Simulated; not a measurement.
# The stack of Hf2NOF MXene under 2H-MoS2, shifted by two thirds of the diagonal between two gates, part 3 of 3

Aim: screening and gap of the neutral stack of Hf2NOF MXene under 2H-MoS2, shifted by two thirds of the diagonal between oppositely charged gates.

Plane-wave DFT, PBE-D3(BJ), built-in PAW.

So far. Step 6 (Gated layer, displacement field 2.71 V/nm): There is no gap.

## Step 7: Gated layer, displacement field 3.62 V/nm

input.yaml reads:

```yaml
crystal:
  lattice:
    - [3.1734286977, 0.0, 0.0]
    - [-1.5867143488, 2.7482698693, 0.0]
    - [0.0, 0.0, 52.0036434318]
  atoms:
    - { symbol: F, position: [0.3333333333, 0.6666666667, 0.3951646201] }
    - { symbol: Hf, position: [0.6666666667, 0.3333333333, 0.42205534] }
    - { symbol: "N", position: [0.0, 0.0, 0.4464542301] }
    - { symbol: Hf, position: [0.3333333333, 0.6666666667, 0.4714463281] }
    - { symbol: O, position: [0.6666666667, 0.3333333333, 0.4908776143] }
    - { symbol: S, position: [0.0, 0.0, 0.5448819293] }
    - { symbol: Mo, position: [0.6666666667, 0.3333333333, 0.5748251197] }
    - { symbol: S, position: [0.0, 0.0, 0.6048353799] }
  periodic: [true, true, false]
  symmetry: { detect: true }
kpoints:
  mp_grid: { grid: [30, 30, 1] }
  band_path:
    path: [[0, 0, 0], [0.5, 0, 0], [0.33333333, 0.33333333, 0], [0, 0, 0]]
    npoints: 16
hamiltonian:
  xc: pbe
  dispersion: d3bj
scf:
  occupations: { method: fermi_dirac, width: 0.02585 }
  convergence: { dr2_threshold: 1.0e-10 }
output:
  forces: true
  eigenvalues: true
  dos: { projected: true, e_range: [-3, 3], de: 0.01 }
  write_potential: true
  write_density: true
  volumetric_format: npy
  elf: true
external_charges:
  - { charge: 0, barrier: 10, axis: 3, height: 33.954, sigma: 0.25 }
  - { charge: -0.017443, axis: 3, height: 35.454, sigma: 0.33 }
  - { charge: 0, barrier: 10, axis: 3, height: 18.05, sigma: 0.25 }
  - { charge: 0.017443, axis: 3, height: 16.55, sigma: 0.33 }
```

Run with:

```bash
$ dft run input.yaml --threads 4 --pin off --max-ram 6144MiB --backend cpu --events-out ev --progress --plain --runs-dir out
```

Numbers of over 12 decimals in the logs are rounded to 6 here.

Output:

```text
[...]
Crystal: 8 atoms, lattice volume = 453.547 Å³
Basis set: ecut = 420 eV, 8873 PW (Γ), exchange–correlation on 48×48×720 points (8 copies of the dense FFT grid, shifted against one another)
Bands: 58, of which v1, the nominal top of the filled ones, is band 48 counted from 1 (47 counted from 0)
Symmetry: 6 space group operations
[...]
k-points: 91 of 900 (time reversal used)
[...]
--- Band table (eV; the first three rows and the last of 91) ---
  k-point 0: bands = [... 44 lower, -6.2192, -6.2192, -4.6848, -4.0874, -3.8749, -3.8749, -3.4671, -2.0795, ... 6 higher]
  k-point 1: bands = [... 44 lower, -6.2471, -6.0692, -4.6914, -4.1392, -3.8630, -3.8520, -3.4251, -2.1083, ... 6 higher]
  k-point 2: bands = [... 44 lower, -6.3272, -5.9013, -4.7153, -4.2666, -3.8572, -3.7831, -3.3033, -2.1450, ... 6 higher]
  k-point 90: bands = [... 44 lower, -7.5453, -6.8660, -4.7312, -3.8520, -3.6237, -3.0244, -2.6504, -1.7322, ... 6 higher]
[key lines of the parts left out:]
SCF converged after 23 iterations
Free energy (F): -39974.043476 eV
Fermi energy:    -4.337094 eV
```

The job ended after 3.5 min (4 threads of Arm Neoverse V1, shared host; peak memory 2.1 GiB; 14 min of CPU time).

There is no gap.

## Step 8: Gated layer, displacement field -1.81 V/nm

Changes to input.yaml since step 7:

```diff
@@ -37,4 +37,4 @@
   - { charge: 0, barrier: 10, axis: 3, height: 33.954, sigma: 0.25 }
-  - { charge: -0.017443, axis: 3, height: 35.454, sigma: 0.33 }
+  - { charge: 0.008721, axis: 3, height: 35.454, sigma: 0.33 }
   - { charge: 0, barrier: 10, axis: 3, height: 18.05, sigma: 0.25 }
-  - { charge: 0.017443, axis: 3, height: 16.55, sigma: 0.33 }
+  - { charge: -0.008721, axis: 3, height: 16.55, sigma: 0.33 }
```

Output:

```text
[...]
Crystal: 8 atoms, lattice volume = 453.547 Å³
Basis set: ecut = 420 eV, 8873 PW (Γ), exchange–correlation on 48×48×720 points (8 copies of the dense FFT grid, shifted against one another)
Bands: 58, of which v1, the nominal top of the filled ones, is band 48 counted from 1 (47 counted from 0)
Symmetry: 6 space group operations
[...]
k-points: 91 of 900 (time reversal used)
[...]
--- Band table (eV; the first three rows and the last of 91) ---
  k-point 0: bands = [... 44 lower, -6.7717, -6.7717, -5.2194, -3.9494, -3.7426, -3.7426, -3.2027, -2.4825, ... 6 higher]
  k-point 1: bands = [... 44 lower, -6.7997, -6.6167, -5.2275, -4.0004, -3.7306, -3.7195, -3.1579, -2.5087, ... 6 higher]
  k-point 2: bands = [... 44 lower, -6.8798, -6.4496, -5.2551, -4.1268, -3.7215, -3.6497, -3.0317, -2.5736, ... 6 higher]
  k-point 90: bands = [... 44 lower, -8.0538, -7.4210, -5.2828, -3.6870, -3.5758, -3.4833, -2.5089, -2.2391, ... 6 higher]
[key lines of the parts left out:]
SCF converged after 21 iterations
Free energy (F): -39974.096641 eV
Fermi energy:    -4.193988 eV
```

It took 3.2 min on 4 threads; peak memory 2.1 GiB; 13 min of CPU time.

There is no gap.

## Step 9: The series together

This step: plane-wave DFT, PBE-D3(BJ), built-in PAW; response to a displacement field between two gates.

The potential behind each gate is read from every run and counted from the uncharged case.

Numbers from this step:

- electrostatic distance between the gates: 8.257 Å
- geometric distance between the gates: 18.90 Å

Electron's potential behind the upper gate less behind the lower, less the value without field. Table of step of the electron's potential energy between the gates by displacement field D/eps0:

```
displacement field D/eps0 (V/nm)  step of the electron's potential energy between the gates (eV)
                           -1.81                                                           -1.50
                            0.00                                                               0
                            0.90                                                           0.749
                            1.81                                                            1.50
                            2.71                                                            2.24
                            3.62                                                            2.98
```

By hand: 3.62 V/nm over the 18.90 Å between the sheets would give 6.84 V in vacuum; the run has 2.98 V, as over 8.24 Å.

## Step 10: A changed input

This step: plane-wave DFT, PBE-D3(BJ), built-in PAW.

An input spoilt on purpose, to show how the run answers: it repeats the earlier run at 0.905 V/nm with scf.max_iter to 1.

Changes to input.yaml since step 8:

```diff
@@ -27,2 +27,3 @@
   convergence: { dr2_threshold: 1.0e-10 }
+  max_iter: 1
 output:
@@ -30,3 +31,2 @@
   eigenvalues: true
-  dos: { projected: true, e_range: [-3, 3], de: 0.01 }
   write_potential: true
@@ -34,7 +34,6 @@
   volumetric_format: npy
-  elf: true
 external_charges:
   - { charge: 0, barrier: 10, axis: 3, height: 33.954, sigma: 0.25 }
-  - { charge: 0.008721, axis: 3, height: 35.454, sigma: 0.33 }
+  - { charge: -0.004361, axis: 3, height: 35.454, sigma: 0.33 }
   - { charge: 0, barrier: 10, axis: 3, height: 18.05, sigma: 0.25 }
-  - { charge: -0.008721, axis: 3, height: 16.55, sigma: 0.33 }
+  - { charge: 0.004361, axis: 3, height: 16.55, sigma: 0.33 }
```

Output:

```text
Engine: dft, aarch64-unknown-linux-gnu
Pseudopotentials: kind: paw
Pseudopotential: F, paw, valence charge 7, recommended cutoff 420 eV (normal), F.paw
Pseudopotential: Hf, paw, valence charge 26, recommended cutoff 420 eV (normal), Hf.paw
Pseudopotential: N, paw, valence charge 5, recommended cutoff 420 eV (normal), N.paw
Pseudopotential: O, paw, valence charge 6, recommended cutoff 420 eV (normal), O.paw
Pseudopotential: S, paw, valence charge 6, recommended cutoff 420 eV (normal), S.paw
Pseudopotential: Mo, paw, valence charge 14, recommended cutoff 420 eV (normal), Mo.paw
Functional definition: PBE
  parameter kappa = 0.804
  parameter beta = 0.066725
  exchange = pbe_x(kappa = kappa, mu = beta*pi^2/3)
  correlation = pbe_c(beta = beta)
Crystal: 8 atoms, lattice volume = 453.547 Å³
Basis set: ecut = 420 eV, 8873 PW (Γ), exchange–correlation on 48×48×720 points (8 copies of the dense FFT grid, shifted against one another)
Bands: 58, of which v1, the nominal top of the filled ones, is band 48 counted from 1 (47 counted from 0)
Symmetry: 6 space group operations
Space group: P3m1 (ITA 156), of the structure as read, at distance tolerance 7.7e-5 Å
k-points: 91 of 900 (time reversal used)
Non-local potential: F, projectors of the file, l = 0: 2, l = 1: 2, l = 2: 1
Non-local potential: Hf, projectors of the file, l = 0: 3, l = 1: 2, l = 2: 2, l = 3: 3
Non-local potential: N, projectors of the file, l = 0: 2, l = 1: 2, l = 2: 1
Non-local potential: O, projectors of the file, l = 0: 2, l = 1: 2, l = 2: 1
Non-local potential: S, projectors of the file, l = 0: 2, l = 1: 2, l = 2: 2
Non-local potential: Mo, projectors of the file, l = 0: 3, l = 1: 2, l = 2: 2, l = 3: 1
PAW form: soft (Blöchl's): semilocal exchange-correlation on the pseudo side does not see the compensation charge
PAW one-centre angular grid: F, 110 points (default); XC on 64 Gauss nodes
PAW one-centre angular grid: Hf, 590 points (default); XC on 64 Gauss nodes
PAW one-centre angular grid: N, 110 points (default); XC on 64 Gauss nodes
PAW one-centre angular grid: O, 110 points (default); XC on 64 Gauss nodes
PAW one-centre angular grid: S, 110 points (default); XC on 64 Gauss nodes
PAW one-centre angular grid: Mo, 590 points (default); XC on 64 Gauss nodes
Initial density: superposition of atomic densities (neutral atoms: chi_scale 0, normalization atom, screened), built separately for each of the 2 bonded fragments (scf.initial_density.interfragment_charge_transfer: auto; true builds it for the cell as a whole; a typed value also counts as a typed key of the start: scf.initial_density.chi_scale says what that changes, if anything)
Initial wavefunctions: pseudopotential atomic-orbital guess
Functional: x = pbe(κ = 0.804, μ = 0.219515), c = pbe(β = 0.066725)
SCF iter   1: F=—  HF=-39980.407417 eV  |F-HF|=—  |Δ(HF+E_count)|=         —  Δρ=6.40e-2  dr2=2.77e1  ethr=3.10e-3  ⟨swp⟩=14.6  Hψ=101851  notcnv=0
preconditioner: auto → LDOS  [metal: Δε(μ)=0.009 eV  Ē_g=12.781 eV  σ=0.026 eV  W_gap=0.08  n_scr=34 (ndim 8)  ℏωp=14.8 eV  f_vac=0.731  D(μ)=2.61/eV (n_scr^D=16)  β→1.0]
Error: did not converge after 1 iterations: dr2 = 2.77e1 (threshold 1.00e-10), under the density mixer `msr1`, which `scf.mixing.algorithm: auto` chose by the deck's other keys (type `scf.mixing.algorithm: msr1` to keep it); raise `scf.max_iter`, which need not help a stalled SCF, or adjust the mixing (`scf.mixing`) or, under a smearing, its width (`scf.occupations.width`, in either direction: another width is another result); this SCF holds its density and magnetisation to the symmetry operations that it keeps, and cannot end on a state that breaks one of them: if the state sought breaks one, re-run with `crystal.symmetry.detect: [rest of the remark cut]
```

The job ended after 46 s (4 threads; peak memory 1.9 GiB).

The run stopped without converging, so none of its numbers is a property of the system.

The program's message: “Error: did not converge after 1 iterations: dr2 = 2.77e1 (threshold 1.00e-10), under the density mixer `msr1`, which `scf.mixing.algorithm: auto` chose by the deck's other keys (type `scf.mixing.algor …”

The fault put into the input: too few SCF iterations.

## Step 11: A changed input

Another changed input: it repeats the earlier run at 0.905 V/nm with scf.occupations.method from fermi_dirac to cold and scf.occupations.width from 0.02585 to 0.3.

Changes to input.yaml since step 10:

```diff
@@ -25,5 +25,4 @@
 scf:
-  occupations: { method: fermi_dirac, width: 0.02585 }
+  occupations: { method: cold, width: 0.3 }
   convergence: { dr2_threshold: 1.0e-10 }
-  max_iter: 1
 output:
```

Output:

```text
[...]
Crystal: 8 atoms, lattice volume = 453.547 Å³
Basis set: ecut = 420 eV, 8873 PW (Γ), exchange–correlation on 48×48×720 points (8 copies of the dense FFT grid, shifted against one another)
Bands: 58, of which v1, the nominal top of the filled ones, is band 48 counted from 1 (47 counted from 0)
Symmetry: 6 space group operations
[...]
k-points: 91 of 900 (time reversal used)
[...]
SCF iter   1: F=—  HF=-39980.397291 eV  |F-HF|=—  |Δ(HF+E_count)|=         —  Δρ=6.40e-2  dr2=2.77e1  ethr=3.10e-3  ⟨swp⟩=13.4  Hψ=38146  notcnv=0
[...]
SCF iter  16: F=-39974.079010 eV  HF=-39974.079010 eV  |F-HF|=1.08e-9  |Δ(HF+E_count)|=   1.02e-8  S|Δr|=    0.00e0  Δρ=1.32e-7  dr2=8.27e-11  ethr=1.00e-12  ⟨swp⟩=30.5  Hψ=66233  notcnv=0
SCF 1 converged in 16 iterations: F = -39974.079010 eV  dr2 = 8.27e-11
[...]
SCF converged after 16 iterations
Stability not checked: this state was not tested for a lower state beside it, because cold or Methfessel-Paxton smearing, or corrected tetrahedra, fill the levels in a way that the test cannot read (fill_not_monotonic; see scf.lower_state_search)
Free energy (F): -39974.079010 eV
[...]
Internal energy: -39974.110085 eV  (E = F + TS)
E sigma→0 (E₀):  -39974.089369 eV
Entropy (-TS):   0.031075 eV (3.884 meV/atom)
Fermi energy:    -4.559769 eV
[...]
--- Forces (eV/Å), atoms and charges each counted from 1 ---
  atom   1  F     -0.00000000    -0.00000000    -0.01542328
  atom   2  Hf     0.00000000     0.00000000    -0.00488875
  atom   3  N     -0.00000000     0.00000000    -0.06799169
  atom   4  Hf     0.00000000     0.00000000     0.27210652
  atom   5  O      0.00000000     0.00000000    -0.17288194
  atom   6  S      0.00000000     0.00000000     0.05885187
  atom   7  Mo    -0.00000000     0.00000000    -0.04276561
  atom   8  S      0.00000000     0.00000000    -0.10533935
  external charge   1     0.00000000     0.00000000     0.09000301
  external charge   2     0.00000000     0.00000000    -0.00019782
  external charge   3     0.00000000     0.00000000    -0.01167293
  external charge   4     0.00000000     0.00000000     0.00019705
  max |Σ_I F_I| component, the external charges' with the atoms': 2.93e-6 eV/Å
--- Band table (eV; the first three rows and the last of 91) ---
  k-point 0: bands = [... 44 lower, -6.2065, -6.2065, -4.7030, -4.2796, -4.0835, -4.0835, -3.6043, -2.2482, ... 6 higher]
  k-point 1: bands = [... 44 lower, -6.2344, -6.0720, -4.7083, -4.3352, -4.0680, -4.0607, -3.5624, -2.2834, ... 6 higher]
  k-point 2: bands = [... 44 lower, -6.3146, -5.9092, -4.7286, -4.4671, -4.0575, -3.9916, -3.4411, -2.3261, ... 6 higher]
  k-point 90: bands = [... 44 lower, -7.5521, -6.8763, -4.7133, -4.0490, -3.8292, -3.0075, -2.8530, -1.7690, ... 6 higher]
```

It took 2.8 min on 4 threads; peak memory 2 GiB; 11 min of CPU time.

```csv
quantity,this run,earlier run,difference
"potential beyond the upper barrier and gate, less the barrier, from the Fermi level (eV)",5.881,5.300,0.58
```

It moves by +0.581 eV.

The change shows in the results, which are not taken further.

## Step 12: What came out

- gap with uncharged gates: none
- electrostatic distance between the gates: 8.26 Å
- geometric distance between the gates: 18.9 Å
- gap at 3.62 V/nm: none

What this shows: The stack has no gap, with or without a field of 3.6 V/nm. The layers screen the field: the voltage is that of a vacuum gap 10.6 Å narrower than the real distance. The gates are charged sheets behind model barriers, not atoms. Gaps are the smaller of those on the path and on the mesh; band edges between these points would make them smaller still. The main runs have no spin polarisation; a magnetic state could lie lower and would change these results. Spin-orbit coupling is left out, which matters for the bands of elements this heavy. The MXene's terminations sit over the metal atoms of its far layer; the site over carbon or nitrogen, which some compounds prefer, was not run.

[Logs are printed without paths, hosts, clocks, repeated set-up lines and the standing remarks that a program may print on its own settings, such as how far it seeks lower states.]

[Hosts, paths, dates, database ids (printed as entryN), source tags and the programs' standing remarks are cut or masked in the printed files.]

[Maps of the electrostatic potential energy from the program leave out the sawtooth potential of an applied field or a dipole correction, so their vacuum need not be flat; planar profiles and work functions include it.]
